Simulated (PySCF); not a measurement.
Gas-phase reaction: Si2H6 + 6 CH2 → 2 vinylsilane + 2 CH3

Computed with PySCF and rigid-rotor harmonic-oscillator thermochemistry at 1 bar. † marks an energy on the PBE0/def2-TZVP geometry and frequencies. CCSD(T) freezes the core. Open shells (unrestricted): CH2 (multiplicity 3), CH3 (multiplicity 2); the rest are closed-shell singlets. B3LYP is the form with VWN-RPA correlation. CCSD(T) isn't extrapolated to the basis-set limit; its ΔH°(298 K) is -1831.5 kJ in def2-SVP and -1887.8 kJ in def2-TZVPP. The harmonic model lacks anharmonicity and excited electronic states, which grow with temperature; levels with a mode under 35 cm⁻¹ are left out. Internal rotation in Si2H6, vinylsilane is treated as a harmonic vibration of one conformer, which makes the entropy rough.

ΔH° and ΔS° at 298 K: B3LYP/def2-TZVP† -1906 kJ, -484 J/K; BLYP/def2-TZVP† -1916 kJ, -484 J/K; CCSD(T)/def2-SVP† -1832 kJ, -484 J/K.

Question: With the heat capacities included, give log10 K (1 bar) at 500, 600, 1400, 2000, 2500 K from B3LYP/def2-TZVP†, BLYP/def2-TZVP†, CCSD(T)/def2-SVP†.

Answer: 
```csv
T (K),B3LYP/def2-TZVP†,BLYP/def2-TZVP†,CCSD(T)/def2-SVP†
500,173.5,174.6,165.8
600,140.2,141.1,133.8
1400,45.1,45.5,42.3
2000,24.0,24.2,22.0
2500,14.2,14.4,12.7
```
